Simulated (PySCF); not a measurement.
Gas-phase reaction: SO2 + CO2 = COS + 3 O

Method: PySCF energies plus ideal-gas RRHO corrections (1 bar). The comparison is the NASA 1993 polynomial table, which mixes measured and estimated data. † marks an energy on the PBE0/def2-TZVP geometry and frequencies. Open shells (unrestricted): O (multiplicity 3); the rest are closed-shell singlets. Spin-orbit splitting is ignored; it lowers the true energy and changes the entropy of O.

HF/def2-TZVP† gives ΔH°(298 K) = 594.0 kJ.

### Question
What does PBE0/def2-SVP† give, and where does the table lie?

### Answer
PBE0/def2-SVP†: 1161.2 kJ. Table: 1299.5 kJ.
